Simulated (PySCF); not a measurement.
Gas-phase reaction: 4 Ga(CH3)3 = 4 GaH3 + 3 C4H8 (cyclic)

Method: PySCF energies plus ideal-gas RRHO corrections (1 bar). † marks an energy on the PBE0/def2-TZVP geometry and frequencies; other levels use their own. MP2 freezes the core. All species are closed-shell singlets. Ga: all electrons, no relativistic terms. GaH3: computed as isolated molecules; such fragments, hydroxides, amides, oligomers or adducts are transient or little studied in the gas. MP2 isn't extrapolated to the basis-set limit.

PBE0/def2-SVP† gives ΔH°(298 K) = 618 kJ.

Problem. What do PBE0/def2-TZVP, MP2/def2-TZVPP†, LDA/def2-TZVP† give?

Solution. PBE0/def2-TZVP: 680 kJ; MP2/def2-TZVPP†: 767 kJ; LDA/def2-TZVP†: 701 kJ. For scale, ΔH°(298 K) is 618 kJ at this level, 684 kJ at ωB97M-V/def2-TZVP†, and runs from 538 to 767 kJ over the 18 levels computed.
